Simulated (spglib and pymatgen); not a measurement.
Rb3Sb2Au3: trigonal, a = 6.5302 Å, b = 6.5302 Å, c = 21.9296 Å, α = 90.00°, β = 90.00°, γ = 120.00°.

Question: Give the spacings of the planes (-1 3 1) and (3 1 -2) and the angle between them.

Answer: d(-1 3 1) = 2.127 Å, d(3 1 -2) = 1.553 Å, angle between normals 66.5°; both lie in the zone [-7 1 -10].

Question: Compute d for (021) and (2 -1 -1) and their interplanar angle.

Answer: d(021) = 2.804 Å, d(2 -1 -1) = 3.230 Å, angle between normals 91.1°; both lie in the zone [-1 2 -4].

Question: Compute d for (101) and (-2 1 3) and their interplanar angle.

Answer: d(101) = 5.476 Å, d(-2 1 3) = 2.981 Å, angle between normals 131.6°; both lie in the zone [-1 -5 1].

The structure is the DFT-relaxed one (GGA, GGA+U or r2SCAN) of Materials Project entry mp-9274. Worked out with spglib and pymatgen to 0.01 Å.
